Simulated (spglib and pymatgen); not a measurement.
K2VCuSe4: orthorhombic, a = 5.6472 Å, b = 13.5608 Å, c = 23.8806 Å, α = 90.00°, β = 90.00°, γ = 90.00°.

Question: Give the spacings of the planes (3 -1 2) and (-1 0 1) and the angle between them.

Answer: d(3 -1 2) = 1.842 Å, d(-1 0 1) = 5.496 Å, angle between normals 156.5°; both lie in the zone [-1 -5 -1].

Question: Compute d for (-1 1 2) and (100) and their interplanar angle.

Answer: d(-1 1 2) = 4.778 Å, d(100) = 5.647 Å, angle between normals 147.8°; both lie in the zone [0 2 -1].

Question: Compute d for (3 -1 2) and (0 -2 3) and their interplanar angle.

Answer: d(3 -1 2) = 1.842 Å, d(0 -2 3) = 5.162 Å, angle between normals 78.3°; both lie in the zone [1 -9 -6].

The structure is the DFT-relaxed one (GGA, GGA+U or r2SCAN) of Materials Project entry mp-15220. By spglib and pymatgen, symprec 0.01 Å.
